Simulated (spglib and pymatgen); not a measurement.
Simulated powder pattern, Cu Kα, λ = 1.54184 Å (kinematic, ideal powder, no thermal factors, no anomalous dispersion; the 14 strongest lines at most, above 1 %, up to 2θ = 90°):

```json
[
 {"2θ (°)": "21.87", "I/Imax (%)": "7.0"},
 {"2θ (°)": "31.12", "I/Imax (%)": "100"},
 {"2θ (°)": "44.59", "I/Imax (%)": "27"},
 {"2θ (°)": "50.19", "I/Imax (%)": "3.3"},
 {"2θ (°)": "55.37", "I/Imax (%)": "41"},
 {"2θ (°)": "64.89", "I/Imax (%)": "17"},
 {"2θ (°)": "69.37", "I/Imax (%)": "1.6"},
 {"2θ (°)": "73.72", "I/Imax (%)": "18"},
 {"2θ (°)": "82.16", "I/Imax (%)": "6.0"}
]
```

Q: Which structure gives this pattern?
(A) K(OsO3)2, Fd-3m, origin choice 1 (No. 227), a = b = c = 10.1364 Å, α = β = γ = 90.00°
(B) BaOsO3, Pm-3m (No. 221), a = b = c = 4.0642 Å, α = β = γ = 90.00°
(C) Cs(OsO3)2, Fd-3m, origin choice 1 (No. 227), a = b = c = 10.1906 Å, α = β = γ = 90.00°
(D) Ba3CrO5, I4/mcm (No. 140), a = b = 7.3335 Å, c = 11.7473 Å, α = β = γ = 90.00°

A: B, BaOsO3, Pm-3m (No. 221), a = b = c = 4.0642 Å, α = β = γ = 90.00°

Other candidates: Cs(OsO3)2, DFT-relaxed, Materials Project mp-559998; K(OsO3)2, DFT-relaxed, Materials Project mp-4788; Ba3CrO5, DFT-relaxed, Materials Project mp-19197.

Structure: Materials Project mp-781625, relaxed with DFT. Analysis: spglib and pymatgen, 0.01 Å.
